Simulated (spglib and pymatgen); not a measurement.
Space group Fd-3m, origin choice 1 (No. 227); a = b = c = 6.512 Å, α = β = γ = 90.00°

```json
[
 {"atom": "Ta", "site": "8b", "symmetry": "-43m", "x": "0.5000", "y": "0.5000", "z": "0.5000"},
 {"atom": "Be", "site": "16c", "symmetry": ".-3m", "x": "0.1250", "y": "0.1250", "z": "0.1250"}
]
```

### Question
Expand the sites to the full conventional cell.

### Answer
24 atoms, in fractional coordinates:

```
atom       x       y       z
----  ------  ------  ------
Ta    0.0000  0.0000  0.5000
Ta    0.0000  0.5000  0.0000
Ta    0.2500  0.2500  0.7500
Ta    0.2500  0.7500  0.2500
Ta    0.5000  0.0000  0.0000
Ta    0.5000  0.5000  0.5000
Ta    0.7500  0.2500  0.2500
Ta    0.7500  0.7500  0.7500
Be    0.1250  0.1250  0.1250
Be    0.1250  0.3750  0.3750
Be    0.1250  0.6250  0.6250
Be    0.1250  0.8750  0.8750
Be    0.3750  0.1250  0.3750
Be    0.3750  0.3750  0.1250
Be    0.3750  0.6250  0.8750
Be    0.3750  0.8750  0.6250
Be    0.6250  0.1250  0.6250
Be    0.6250  0.3750  0.8750
Be    0.6250  0.6250  0.1250
Be    0.6250  0.8750  0.3750
Be    0.8750  0.1250  0.8750
Be    0.8750  0.3750  0.6250
Be    0.8750  0.6250  0.3750
Be    0.8750  0.8750  0.1250
```

Structure: Materials Project mp-2676, relaxed with DFT. Analysis: spglib and pymatgen, 0.01 Å.
